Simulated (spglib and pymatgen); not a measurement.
## LaAsS in Pnma

Space group Pnma (No. 62); a = 17.7883 Å, b = 3.9773 Å, c = 4.0749 Å, α = β = γ = 90.00°

```json
[
 {"atom": "La", "site": "4c", "symmetry": ".m.", "x": "0.1465", "y": "0.2500", "z": "0.7674"},
 {"atom": "As", "site": "4c", "symmetry": ".m.", "x": "0.0025", "y": "0.2500", "z": "0.3033"},
 {"atom": "S", "site": "4c", "symmetry": ".m.", "x": "0.1857", "y": "0.7500", "z": "0.2644"}
]
```

Q: How many optical modes are there at Γ, of which symmetry, and which show in IR and Raman spectra?

A: Point group mmm, 12 atoms in the primitive cell, 36 modes. Γ = 6Ag + 3B1g + 6B2g + 3B3g + 3Au + 6B1u + 3B2u + 6B3u. Acoustic: B1u + B2u + B3u. IR active: 5B1u + 2B2u + 5B3u. Raman active: 6Ag + 3B1g + 6B2g + 3B3g. Silent: 3Au. (Labels as in phonopy's character tables, standard setting.)

The structure is the DFT-relaxed one (GGA, GGA+U or r2SCAN) of Materials Project entry mp-1103471. Analysis: spglib and pymatgen, 0.01 Å.
